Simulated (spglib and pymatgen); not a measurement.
**K3Nb2Ag3S8: a form to analyse**

The cell below is in an arbitrary setting: basis, origin, orientation and order of atoms are not standard.

```
K3Nb2Ag3S8
1.0
   -2.47846    10.24120    -9.85900
   -8.00888     8.12309   -10.66894
   -7.83010    11.32659     1.78870
Ag K Nb S
6 6 4 16
Direct
  0.62875   0.29357   0.92449
  0.15345   0.48747   0.67069
  0.56295   0.85937   0.92449
  0.97005   0.23367   0.17829
  0.22165   0.91927   0.67069
  0.03825   0.66547   0.17829
  0.24935   0.21407   0.53289
  0.63295   0.33047   0.53289
  0.59585   0.57647   0.92449
  0.09585   0.57647   0.92449
  0.55875   0.82247   0.31609
  0.94235   0.93887   0.31609
  0.72845   0.42017   0.66889
  0.46325   0.73277   0.18009
  0.53145   0.16457   0.18009
  0.66025   0.98837   0.66889
  0.41555   0.28717   0.50209
  0.20165   0.03187   0.01649
  0.99005   0.12107   0.83249
  0.18065   0.35897   0.24089
  0.27715   0.86477   0.34689
  0.45625   0.40267   0.12189
  0.70445   0.02907   0.01649
  0.80605   0.55287   0.12189
  0.56205   0.47757   0.24089
  0.91455   0.28817   0.50209
  0.77615   0.86577   0.34689
  0.38565   0.60007   0.72709
  0.01105   0.79397   0.60809
  0.62965   0.67537   0.60809
  0.48725   0.12387   0.83249
  0.73545   0.75027   0.72709
```

Q: Reduce this cell to its standard setting and name the space group.

A: Monoclinic, point group 2/m, Pearson symbol mS64; the primitive cell holds 32 atoms. Sites, in one of the equivalent choices of origin:

Space group C2/c (No. 15); a = 25.024 Å, b = 5.977 Å, c = 14.430 Å, α = γ = 90.00°, β = 120.07°

| atom | site | symmetry | x | y | z |
|---|---|---|---|---|---|
| K | 8f | 1 | 0.3042 | 0.0582 | 0.3995 |
| K | 4a | -1 | 0.0000 | 0.0000 | 0.0000 |
| Nb | 8f | 1 | 0.1278 | 0.2841 | 0.2793 |
| Ag | 4e | 2 | 0.0000 | 0.2829 | 0.2500 |
| Ag | 8f | 1 | 0.3731 | 0.2841 | 0.2148 |
| S | 8f | 1 | 0.0460 | 0.5014 | 0.1532 |
| S | 8f | 1 | 0.1582 | 0.0593 | 0.1837 |
| S | 8f | 1 | 0.2888 | 0.0005 | 0.6080 |
| S | 8f | 1 | 0.0987 | 0.0751 | 0.3840 |

The structure is the DFT-relaxed one (GGA, GGA+U or r2SCAN) of Materials Project entry mp-581115. By spglib and pymatgen, symprec 0.01 Å.
